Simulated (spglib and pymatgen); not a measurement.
CaFeO$_{3}$: one structure

The cell below is in an arbitrary setting: basis, origin, orientation and order of atoms are not standard.

```yaml
crystal:
  lattice:
    - [5.18940, -5.94818, 7.07847]
    - [-1.51809, -2.62685, 6.86614]
    - [-2.24899, -4.41786, 1.93985]
  atoms:
    - { symbol: Ca, position: [0.27579, 0.32636, 0.02727] }
    - { symbol: Ca, position: [0.77579, 0.83932, 0.94393] }
    - { symbol: Ca, position: [0.77579, 0.32636, 0.95689] }
    - { symbol: Ca, position: [0.27579, 0.83932, 0.01431] }
    - { symbol: Fe, position: [0.02579, 0.58284, 0.48560] }
    - { symbol: Fe, position: [0.02579, 0.08284, 0.48560] }
    - { symbol: Fe, position: [0.52579, 0.08284, 0.48560] }
    - { symbol: Fe, position: [0.52579, 0.58284, 0.48560] }
    - { symbol: O, position: [0.77579, 0.39504, 0.43290] }
    - { symbol: O, position: [0.27579, 0.39504, 0.41390] }
    - { symbol: O, position: [0.49327, 0.89975, 0.98560] }
    - { symbol: O, position: [0.27579, 0.77064, 0.53830] }
    - { symbol: O, position: [0.99327, 0.83097, 0.98560] }
    - { symbol: O, position: [0.99327, 0.89975, 0.41682] }
    - { symbol: O, position: [0.49327, 0.83097, 0.55438] }
    - { symbol: O, position: [0.55831, 0.26593, 0.98560] }
    - { symbol: O, position: [0.05831, 0.26593, 0.55438] }
    - { symbol: O, position: [0.05831, 0.33471, 0.98560] }
    - { symbol: O, position: [0.55831, 0.33471, 0.41682] }
    - { symbol: O, position: [0.77579, 0.77064, 0.55730] }
```

Determine the space group and list the independent atoms.

Orthorhombic, point group mmm, Pearson symbol oP20; the primitive cell holds 20 atoms. Sites, in one of the equivalent choices of origin:

Space group Pnma (No. 62); a = 5.323 Å, b = 7.488 Å, c = 5.292 Å, α = β = γ = 90.00°

```json
[
 {"atom": "Ca", "site": "4c", "symmetry": ".m.", "x": "0.4648", "y": "0.2500", "z": "0.0065"},
 {"atom": "Fe", "site": "4a", "symmetry": "-1", "x": "0.0000", "y": "0.0000", "z": "0.0000"},
 {"atom": "O", "site": "8d", "symmetry": "1", "x": "0.2156", "y": "0.0325", "z": "0.2844"},
 {"atom": "O", "site": "4c", "symmetry": ".m.", "x": "0.0095", "y": "0.2500", "z": "0.9378"}
]
```

Structure: Materials Project mp-19115, relaxed with DFT. Analysis: spglib and pymatgen, 0.01 Å.
